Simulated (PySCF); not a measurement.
Gas-phase reaction: 3 Cl + O3 ⇌ 3 ClO

Method: PySCF energies (xtb for GFN2) plus ideal-gas RRHO corrections (1 bar). Table values come from the NASA 1993 polynomials. After a fit of one offset per element over all species, the range-separated, M06-2X, PBE0/def2-QZVP and CCSD(T)/def2-TZVPP enthalpies, where run, lie to one side of the table for O3 (+19 kJ/mol): a fault of the table's entry, another state or a shared error of the levels is possible; this was not checked at source. † marks an energy on the PBE0/def2-TZVP geometry and frequencies; other levels use their own. Open shells (unrestricted): Cl (multiplicity 2, electronic degeneracy 6), ClO (multiplicity 2, electronic degeneracy 4); the rest are closed-shell singlets. GFN2 has no spin-polarisation term. Spin-orbit splitting is ignored; it lowers the true energy and changes the entropy of Cl, ClO. For this reaction the table lies outside the span of B3LYP, M06-2X, PBE0, r2SCAN, ωB97M-V, ωB97X-V in their largest bases here; which side is off was not settled. The harmonic model lacks anharmonicity and excited electronic states, which grow with temperature; levels with a mode under 35 cm⁻¹ are left out. Strong static correlation: O3. The table's entry may be an old estimate for ClO (not checked at source).

```
level               ΔH°(298 K), kJ  minus table  ΔG°(1200 K), kJ
------------------  --------------  -----------  ---------------
table                       -202.1            -           -127.3
BLYP/def2-TZVP†             -231.2        -29.1           -152.5
GFN2-xTB                    -131.8         70.3            -52.0
M06-2X/def2-TZVP†           -260.6        -58.5           -181.9
PBE0/def2-QZVP†             -266.3        -64.2           -187.5
r2SCAN/def2-TZVP†           -252.5        -50.4           -173.7
ωB97M-V/def2-TZVP†          -257.5        -55.4           -178.8
ωB97X-V/def2-TZVP†          -251.2        -49.1           -172.5
```
